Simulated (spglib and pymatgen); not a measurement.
## Pr₃(GaNi)₂: a form to analyse

Space group Pbcm (No. 57); a = 5.8096 Å, b = 8.3127 Å, c = 12.8257 Å, α = 90.00°, β = 90.00°, γ = 90.00°

```tsv
atom	site	symmetry	x	y	z
Pr	8e	1	0.1471	0.6056	0.0985
Pr	4d	..m	0.3540	0.2546	0.2500
Ga	4d	..m	0.1576	0.8997	0.2500
Ga	4c	2..	0.3644	0.2500	0.0000
Ni	8e	1	0.6183	0.4692	0.0882
```

Q: List the spots of the zero-order Laue zone for the beam along [100].

A: one of each Friedel pair, out to 0.54 1/Å (kinematic intensities, thin crystal, no double diffraction; above 0.5 % of the strongest):

```csv
hkl,g (1/Å),d (Å),I (%)
021,0.253,3.954,2.9
0 2 -1,0.253,3.954,2.9
022,0.287,3.488,13
0 2 -2,0.287,3.488,13
023,0.336,2.980,53
0 2 -3,0.336,2.980,53
024,0.394,2.539,53
0 2 -4,0.394,2.539,53
025,0.458,2.183,2.9
0 2 -5,0.458,2.183,2.9
006,0.468,2.138,100
026,0.526,1.901,6.6
0 2 -6,0.526,1.901,6.6
043,0.535,1.869,0.8
0 4 -3,0.535,1.869,0.8
```

The structure is the DFT-relaxed one (GGA, GGA+U or r2SCAN) of Materials Project entry mp-1193804. By spglib and pymatgen, symprec 0.01 Å.
